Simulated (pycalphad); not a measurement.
Effect of Zn content in Al-Zn-Sn

Source of the numbers: pycalphad with the COST 507 light-alloy database (1999); pressure 1 atm. The data set is of 1999 and partly superseded. Phase fractions are per mole of atoms.

| alloy | liquidus (K) | first solid | solidus (K) | phases at 460 K |
|---|---|---|---|---|
| Al-0.11Zn-2.06Sn (at.%) | 921 | fcc | 502 | fcc 0.98, bct (Sn) 0.02 |
| Al-0.22Zn-2.06Sn (at.%) | 920 | fcc | 501 | fcc 0.98, bct (Sn) 0.02 |
| Al-0.32Zn-2.06Sn (at.%) | 920 | fcc | 500 | fcc 0.98, bct (Sn) 0.02 |
| Al-0.43Zn-2.06Sn (at.%) | 919 | fcc | 499 | fcc 0.98, bct (Sn) 0.02 |
| Al-0.65Zn-2.06Sn (at.%) | 919 | fcc | 498 | fcc 0.98, bct (Sn) 0.02 |
| Al-1.29Zn-2.06Sn (at.%) | 916 | fcc | 493 | fcc 0.98, bct (Sn) 0.02 |
